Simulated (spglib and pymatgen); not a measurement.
Space group Fm-3m (No. 225); a = b = c = 11.0624 Å, α = β = γ = 90.00°

| atom | site | symmetry | x | y | z |
|---|---|---|---|---|---|
| K | 4b | m-3m | 0.5000 | 0.5000 | 0.5000 |
| Rb | 8c | -43m | 0.2500 | 0.2500 | 0.2500 |
| In | 4a | m-3m | 0.0000 | 0.0000 | 0.0000 |
| Cl | 24e | 4m.m | 0.0000 | 0.0000 | 0.2298 |

### Question
List all atoms of the conventional cell.

### Answer
40 atoms, in fractional coordinates:

| atom | x | y | z |
|---|---|---|---|
| K | 0.0000 | 0.0000 | 0.5000 |
| K | 0.0000 | 0.5000 | 0.0000 |
| K | 0.5000 | 0.0000 | 0.0000 |
| K | 0.5000 | 0.5000 | 0.5000 |
| Rb | 0.2500 | 0.2500 | 0.2500 |
| Rb | 0.2500 | 0.2500 | 0.7500 |
| Rb | 0.2500 | 0.7500 | 0.2500 |
| Rb | 0.2500 | 0.7500 | 0.7500 |
| Rb | 0.7500 | 0.2500 | 0.2500 |
| Rb | 0.7500 | 0.2500 | 0.7500 |
| Rb | 0.7500 | 0.7500 | 0.2500 |
| Rb | 0.7500 | 0.7500 | 0.7500 |
| In | 0.0000 | 0.0000 | 0.0000 |
| In | 0.0000 | 0.5000 | 0.5000 |
| In | 0.5000 | 0.0000 | 0.5000 |
| In | 0.5000 | 0.5000 | 0.0000 |
| Cl | 0.0000 | 0.0000 | 0.2298 |
| Cl | 0.0000 | 0.0000 | 0.7702 |
| Cl | 0.0000 | 0.2298 | 0.0000 |
| Cl | 0.0000 | 0.2702 | 0.5000 |
| Cl | 0.0000 | 0.5000 | 0.2702 |
| Cl | 0.0000 | 0.5000 | 0.7298 |
| Cl | 0.0000 | 0.7298 | 0.5000 |
| Cl | 0.0000 | 0.7702 | 0.0000 |
| Cl | 0.2298 | 0.0000 | 0.0000 |
| Cl | 0.2298 | 0.5000 | 0.5000 |
| Cl | 0.2702 | 0.0000 | 0.5000 |
| Cl | 0.2702 | 0.5000 | 0.0000 |
| Cl | 0.5000 | 0.0000 | 0.2702 |
| Cl | 0.5000 | 0.0000 | 0.7298 |
| Cl | 0.5000 | 0.2298 | 0.5000 |
| Cl | 0.5000 | 0.2702 | 0.0000 |
| Cl | 0.5000 | 0.5000 | 0.2298 |
| Cl | 0.5000 | 0.5000 | 0.7702 |
| Cl | 0.5000 | 0.7298 | 0.0000 |
| Cl | 0.5000 | 0.7702 | 0.5000 |
| Cl | 0.7298 | 0.0000 | 0.5000 |
| Cl | 0.7298 | 0.5000 | 0.0000 |
| Cl | 0.7702 | 0.0000 | 0.0000 |
| Cl | 0.7702 | 0.5000 | 0.5000 |

Coordinates from mp-989529 of the Materials Project (computed, not measured). Analysis: spglib and pymatgen, 0.01 Å.
